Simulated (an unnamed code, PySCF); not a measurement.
Potential energy curve for Be₂, singlet.

Levels of theory: RKS-B3LYP/6-31G* = restricted B3LYP/6-31G*, spherical d (PySCF); UKS-B3LYP = unrestricted B3LYP/cc-pVQZ run with the unnamed code; UKS-BP86/6-31G* = unrestricted BP86/6-31G*, spherical d in PySCF 2.14.0; NEVPT4(SD) = FIC NEVPT4(SD) on CASSCF(4,8)/cc-pVQZ, frozen core (unnamed code); RCCSD(T) = CCSD(T) on RHF/cc-pVQZ, frozen core run with the unnamed code.

Energies are in eV, each relative to the lowest point of its own curve near equilibrium.

```
R / Å  RKS-B3LYP/6-31G*  UKS-B3LYP  UKS-BP86/6-31G*  NEVPT4(SD)  RCCSD(T)
-----  ----------------  ---------  ---------------  ----------  --------
1.88              0.748      0.488            0.566       0.640     0.620
2.04              0.318      0.158            0.229       0.241     0.247
2.11              0.205      0.082            0.134       0.143     0.154
2.30              0.041      0.000            0.011       0.019     0.027
2.41              0.008      0.000            0.000       0.001         …
2.52              0.000      0.014            0.000       0.000     0.000
2.62              0.006      0.029            0.016           …     0.004
2.69              0.015          …            0.032       0.013     0.009
2.79              0.031      0.058            0.060       0.023     0.017
2.90              0.051      0.078            0.093       0.032     0.026
3.07              0.081          …            0.143       0.041     0.035
3.41              0.129      0.156            0.230       0.049     0.044
3.78              0.162      0.185            0.294       0.052     0.048
4.16              0.183      0.199                …       0.054     0.051
4.57              0.195      0.206            0.356       0.058     0.055
5.00              0.203      0.208            0.368       0.061     0.059
5.49              0.207      0.209                …       0.063     0.061
6.15              0.210      0.208            0.374       0.065     0.063
6.84              0.210      0.207            0.374       0.066     0.064
7.52              0.210      0.207            0.374       0.067     0.065
```

Q: Fill in the missing entries.

A: 
- 2.41, RCCSD(T): 0.004
- 2.62, NEVPT4(SD): 0.007
- 2.69, UKS-B3LYP: 0.040
- 3.07, UKS-B3LYP: 0.109
- 4.16, UKS-BP86/6-31G*: 0.333
- 5.49, UKS-BP86/6-31G*: 0.373

The unrestricted determinant behind UKS-B3LYP is spin-contaminated at 1.88 to 2.62 Å (<S²> up to 0.7, against 0.00 for a pure singlet). The unrestricted determinant behind UKS-BP86/6-31G* is spin-contaminated at 1.88 to 2.30 Å (<S²> up to 0.7, against 0.00 for a pure singlet).
